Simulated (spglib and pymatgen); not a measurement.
```cif
data_As7Dy2Rh12
_chemical_formula_sum 'Dy2 As7 Rh12'
_space_group_name_H-M_alt 'P3'
_space_group_IT_number 143
_space_group_name_Hall 'P 3'
_cell_length_a 9.88716
_cell_length_b 9.88716
_cell_length_c 3.90244
_cell_angle_alpha 90.000
_cell_angle_beta 90.000
_cell_angle_gamma 120.000
loop_
_atom_site_label
_atom_site_type_symbol
_atom_site_symmetry_multiplicity
_atom_site_Wyckoff_symbol
_atom_site_fract_x
_atom_site_fract_y
_atom_site_fract_z
_atom_site_occupancy
Dy1 Dy 1 a 0.00000 0.00000 0.75700 1
Dy2 Dy 1 b 0.33333 0.66667 0.25070 1
As1 As 1 c 0.66667 0.33333 0.51850 1
As2 As 3 d 0.07250 0.62040 0.75480 1
As3 As 3 d 0.26140 0.04630 0.25390 1
Rh1 Rh 3 d 0.11490 0.40000 0.75330 1
Rh2 Rh 3 d 0.21800 0.26660 0.25510 1
Rh3 Rh 3 d 0.40190 0.21910 0.75880 1
Rh4 Rh 3 d 0.51780 0.07040 0.25020 1
```

Task: State what symmetry allows for the dielectric, piezoelectric and elastic tensors.

Result: 
| Item | Result |
|---|---|
| Point group | 3 |
| Centre of inversion | no |
| Chiral (Sohncke) group | yes |
| Spontaneous polarisation | allowed, components z |
| Dielectric tensor | 2 independent; non-zero ε11, ε22, ε33 |
| Piezoelectric tensor | 6 independent; non-zero d11, d12, d14, d15, d16, d21, d22, d24, d25, d26, d31, d32, d33 |
| Elastic tensor | 7 independent; non-zero C11, C12, C13, C14, C15, C22, C23, C24, C25, C33, C44, C46, C55, C56, C66 |

(Cartesian frame: a along x, b in the xy plane; Voigt indices.)

The structure is the DFT-relaxed one (GGA, GGA+U or r2SCAN) of Materials Project entry mp-1225463. By spglib and pymatgen, symprec 0.01 Å.
